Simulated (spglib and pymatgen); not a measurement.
Simulated powder pattern, Co Kα, λ = 1.79026 Å (kinematic, ideal powder, no thermal factors, no anomalous dispersion; the 14 strongest lines at most, above 1 %, up to 2θ = 90°):

```
2θ (°)  I/Imax (%)
------  ----------
14.41          5.8
29.06          3.3
32.12           25
32.96          7.1
39.10          100
44.21           14
55.69           13
57.27           24
62.52          3.7
67.19          3.3
71.53           18
75.08           19
77.90           13
84.01          4.2
```

Q: To which candidate does the pattern belong?
A) TbCBr, C2/m (No. 12), a = 7.0202 Å, b = 3.7998 Å, c = 10.3232 Å, α = γ = 90.00°, β = 99.36°
B) GdCoC2, Amm2 (No. 38), a = 3.6430 Å, b = 4.4838 Å, c = 6.0039 Å, α = β = γ = 90.00°
C) GdSBr, P2₁/c (No. 14), a = 6.8500 Å, b = 6.9484 Å, c = 6.8241 Å, α = γ = 90.00°, β = 99.41°
D) Gd2CBr, P6₃/mmc (No. 194), a = b = 3.7359 Å, c = 14.2721 Å, α = β = 90.00°, γ = 120.00°

A: D, Gd2CBr, P6₃/mmc (No. 194), a = b = 3.7359 Å, c = 14.2721 Å, α = β = 90.00°, γ = 120.00°

Other candidates: GdCoC2, DFT-relaxed, Materials Project mp-1018146; GdSBr, DFT-relaxed, Materials Project mp-1212521; TbCBr, DFT-relaxed, Materials Project mp-1025023.

The structure is the DFT-relaxed one (GGA, GGA+U or r2SCAN) of Materials Project entry mp-28522. By spglib and pymatgen, symprec 0.01 Å.
